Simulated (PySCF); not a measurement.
Gas-phase reaction: 2 SiH₂ + H₂ = Si₂H₆

Computed with PySCF and rigid-rotor harmonic-oscillator thermochemistry at 1 bar. † marks an energy on the PBE0/def2-TZVP geometry and frequencies; other levels use their own. 6-31G* has spherical d functions here. All species are closed-shell singlets. B3LYP is the form with VWN-RPA correlation.

PBE/def2-TZVP† gives ΔH°(298 K) = -474 kJ.

Question: What do B3LYP/6-31G*, r2SCAN/def2-TZVP†, M06-2X/def2-TZVP† give?

Answer: B3LYP/6-31G*: -447 kJ; r2SCAN/def2-TZVP†: -506 kJ; M06-2X/def2-TZVP†: -454 kJ. For scale, ΔH°(298 K) is -474 kJ at this level, -455 kJ at ωB97M-V/def2-TZVP†, and runs from -535 to -421 kJ over the 19 levels computed.
